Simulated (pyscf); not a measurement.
Single points on ωB97X-D3(BJ)/def2-SVP structures (PySCF, gas phase). Correlated levels are frozen-core, on RHF or UHF. ΔMP2 is the change of the MP2 total energy from the triple- to the quadruple-zeta basis.

Q: What is the homolytic dissociation enthalpy (298 K, CCSD(T)/def2-TZVPP + ΔMP2(QZVPP)) of the H–Si bond of H₂Si=SiH₂ (SMILES [SiH2]=[SiH2]), to [HSi=SiH₂]• + H•?

A: H–Si to [HSi=SiH₂]• + H•: 81.1 kcal/mol. The radicals are drawn with the spin at the cut bond; how far it spreads was not checked. Other isomers of [HSi=SiH₂]• were not searched in full and may lie lower. The CCSD(T) − MP2 part came from the unnamed code, without density fitting, on the same reference.
